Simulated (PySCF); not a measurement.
Gas-phase reaction: 2 GaCl3 + 2 H ⇌ 2 GaHCl2 + Cl2

Energies from PySCF (xtb for GFN2), thermal terms from the rigid-rotor harmonic-oscillator model, ideal gas at 1 bar. † marks an energy on the PBE0/def2-TZVP geometry and frequencies; other levels use their own. MP2 and CCSD(T) freeze the core. Open shells (unrestricted): H (multiplicity 2); the rest are closed-shell singlets. GFN2 has no spin-polarisation term. B3LYP is the form with VWN-RPA correlation. Ga: all electrons, no relativistic terms. GaHCl2: computed as isolated molecules; such fragments, hydroxides, amides, oligomers or adducts are transient or little studied in the gas. MP2 isn't extrapolated to the basis-set limit. CCSD(T) isn't extrapolated to the basis-set limit.

```
level                ΔH°(298 K), kJ
-------------------  --------------
B3LYP/def2-TZVP†                -99
CCSD(T)/def2-TZVPP†               ?
GFN2-xTB                       -173
HF/def2-TZVP†                     ?
M06-2X/def2-TZVP†               -49
MP2/def2-TZVPP†                 -22
PBE0/def2-TZVP                    ?
r2SCAN/def2-TZVP†                 ?
```

Problem. Some entries are withheld; supply them.

Solution. 
- CCSD(T)/def2-TZVPP†, ΔH°(298 K), kJ: -63
- HF/def2-TZVP†, ΔH°(298 K), kJ: 50
- PBE0/def2-TZVP, ΔH°(298 K), kJ: -65
- r2SCAN/def2-TZVP†, ΔH°(298 K), kJ: -63
